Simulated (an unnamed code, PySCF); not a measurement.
Reaction (SMILES): CC(C)=O [propan-2-one] + 4 [H][H] (H2) -> 3 C (CH4) + O (H2O)
Each molecule is optimised on its own at B3LYP-D3(BJ)/def2-TZVP (unnamed code).

Quantity: energy of full hydrogenation (enthalpy at 298 K, with B3LYP-D3(BJ) rigid-rotor harmonic-oscillator terms from PySCF), in kcal/mol. Correlated levels leave the core frozen unless marked. Spin-orbit coupling is left out. No relativistic terms. CBS(X,Y): correlation extrapolated as X^-3; Hartree-Fock from the larger set. The bracket is a focal-point correction in the basis named.

```csv
level,program,energy of full hydrogenation (kcal/mol)
PBE0/STO-3G,unnamed code,-49.9
TPSSh-D4/def2-TZVPD,PySCF + dftd4,(withheld)
M06-2X/def2-TZVPD,PySCF,-56.1
SCS-MP2/6-31G,unnamed code,-50.1
CCSD/cc-pVTZ,unnamed code,(withheld)
"RI-MP2/CBS(cc-pVTZ,cc-pVQZ)+[CCSD(T)-MP2]/cc-pVTZ",unnamed code,-59.8
```

What belongs in the gaps?


- TPSSh-D4/def2-TZVPD, energy of full hydrogenation (kcal/mol): -52.1
- CCSD/cc-pVTZ, energy of full hydrogenation (kcal/mol): -61.9
